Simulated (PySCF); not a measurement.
Gas-phase reaction: SnH₂F₂ + 2 F = SnF₂ + 2 HF

Method: PySCF energies plus ideal-gas RRHO corrections (1 bar). † marks an energy on the PBE0/def2-TZVP geometry and frequencies. MP2 freezes the core. Open shells (unrestricted): F (multiplicity 2, electronic degeneracy 6); the rest are closed-shell singlets. Spin-orbit splitting is ignored; it lowers the true energy and changes the entropy of F. Sn: scalar-relativistic def2 core potential, no spin-orbit coupling. SnH₂F₂: computed as isolated molecules; such fragments, hydroxides, amides, oligomers or adducts are transient or little studied in the gas. MP2 isn't extrapolated to the basis-set limit; its ΔH°(298 K) is -694.2 kJ in def2-SVP and -784.2 kJ in def2-TZVPP. The harmonic model lacks anharmonicity and excited electronic states, which grow with temperature; levels with a mode under 35 cm⁻¹ are left out.

```tsv
level	ΔE electronic, kJ	ΔH°(298 K), kJ	ΔS°(298 K), J/K	ΔG°(1400 K), kJ
HF/def2-TZVP†	-465	-450	16	-460
M06-2X/def2-TZVP†	-733	-718	16	-728
MP2/def2-SVP†	-709	-694	16	-704
PBE/def2-TZVP†	-787	-772	16	-782
ωB97M-V/def2-TZVP†	-735	-720	16	-730
ωB97X-V/def2-TZVP†	-719	-704	16	-714
```
ΔH° is lowest at PBE/def2-TZVP† and highest at HF/def2-TZVP†. No reference value is set beside these.
